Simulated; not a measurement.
System: GeHCl2, charge 1, singlet. GeHCl2+ (parent SMILES [Cl][GeH][Cl], singlet).
B3LYP-D3(BJ)/def2-TZVP minimum from the program:
```xyz
4

Cl    -0.5422    -1.7662     0.0133
Ge     0.5164     0.0011    -0.0007
Cl    -0.5499     1.7638    -0.0118
H      2.0402     0.0044    -0.0028
```
Charge +1, spin multiplicity 1.

Total energies in def2-TZVPP, 18 correlated electrons, 24 frozen orbitals. UHF or UKS for unpaired electrons; spin-orbit terms are left out. Correlated methods leave the cores frozen (noble-gas shells, and filled d and f shells in the p block). No relativity. The spin of HCl2Ge+ (parent SMILES [Cl][GeH][Cl], singlet) was assumed, and the state is the lowest solution found for it.

| method | program | energy (Eh) | minus CCSDT(Q) (mEh) |
|---|---|---|---|
| HF | unnamed code | -2994.75068 | 528.34 |
| MP2 | unnamed code | -2995.21453 | 64.49 |
| CCSD | unnamed code | -2995.25379 | 25.23 |
| CCSD(T) | unnamed code | -2995.27646 | 2.56 |
| CCSDT(Q) | unnamed code | -2995.27902 | 0.00 |

Rough core times of the program's runs on a shared machine: CCSD(T) under 20 s, CCSDT(Q) 30 min.
